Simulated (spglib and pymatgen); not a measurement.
Total pair distribution g(r) of the ideal crystal, all pairs weighted alike, broadened by a Gaussian of σ = 0.08 Å:

(r (Å), g(r)): (2.2, 0.00); (2.3, 0.02); (2.4, 0.20); (2.5, 0.50); (2.6, 0.32); (2.7, 1.00); (2.8, 4.20); (2.9, 5.01); (3.0, 1.87); (3.1, 0.40); (3.2, 1.42); (3.3, 2.28); (3.4, 0.78); (3.5, 0.31); (3.6, 1.18); (3.7, 1.29); (3.8, 0.92); (3.9, 0.74); (4.0, 0.28); (4.1, 0.59); (4.2, 0.63); (4.3, 0.22); (4.4, 0.30); (4.5, 0.38); (4.6, 1.08); (4.7, 1.66); (4.8, 0.60); (4.9, 0.26); (5.0, 0.55); (5.1, 0.55); (5.2, 0.78); (5.3, 1.27); (5.4, 1.92); (5.5, 3.09); (5.6, 2.07); (5.7, 0.44); (5.8, 0.81); (5.9, 2.00); (6.0, 1.52)

Problem. Pick the candidate that matches the pair distribution.
A. Tm2CdCu2, P4/mbm (No. 127), a = b = 7.3812 Å, c = 3.6577 Å, α = β = γ = 90.00°
B. Tm2CdS4, Fd-3m, origin choice 1 (No. 227), a = b = c = 11.1150 Å, α = β = γ = 90.00°
C. TmCu4Ag, F-43m (No. 216), a = b = c = 7.0277 Å, α = β = γ = 90.00°
D. TmCuSn, P6₃/mmc (No. 194), a = b = 4.4574 Å, c = 7.2786 Å, α = β = 90.00°, γ = 120.00°

Solution. A, Tm2CdCu2, P4/mbm (No. 127), a = b = 7.3812 Å, c = 3.6577 Å, α = β = γ = 90.00°

Other candidates: TmCuSn, DFT-relaxed, Materials Project mp-1077167; TmCu4Ag, DFT-relaxed, Materials Project mp-1025116; Tm2CdS4, DFT-relaxed, Materials Project mp-4324.

The structure is the DFT-relaxed one (GGA, GGA+U or r2SCAN) of Materials Project entry mp-1205861. (spglib and pymatgen; tolerance 0.01 Å.)
